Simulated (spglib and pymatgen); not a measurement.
**Li₂CeO₃ structure problem**

Input:

```
Li2CeO3
1.0
    2.24173    -4.74279     0.00000
    2.24173     4.74279     0.00000
    0.00000     0.00000     3.53033
Li Ce O
2 1 3
Direct
  0.65497   0.34503   0.50000
  0.34503   0.65497   0.50000
  0.00000   0.00000   0.00000
  0.14539   0.85461   0.50000
  0.85461   0.14539   0.50000
  0.50000   0.50000   0.00000
```

Problem. What is the symmetry of this crystal? Give space group, standard cell and sites.

Solution. Orthorhombic, point group mmm, Pearson symbol oS12; the primitive cell holds 6 atoms. Sites, in one of the equivalent choices of origin:

Space group Cmmm (No. 65); a = 4.483 Å, b = 9.486 Å, c = 3.530 Å, α = 90.00°, β = 90.00°, γ = 90.00°

| atom | site | symmetry | x | y | z |
|---|---|---|---|---|---|
| Li | 4j | m2m | 0.5000 | 0.1550 | 0.5000 |
| Ce | 2a | mmm | 0.0000 | 0.0000 | 0.0000 |
| O | 4j | m2m | 0.5000 | 0.3546 | 0.5000 |
| O | 2b | mmm | 0.0000 | 0.5000 | 0.0000 |

The structure is the DFT-relaxed one (GGA, GGA+U or r2SCAN) of Materials Project entry mp-754534. Worked out with spglib and pymatgen to 0.01 Å.
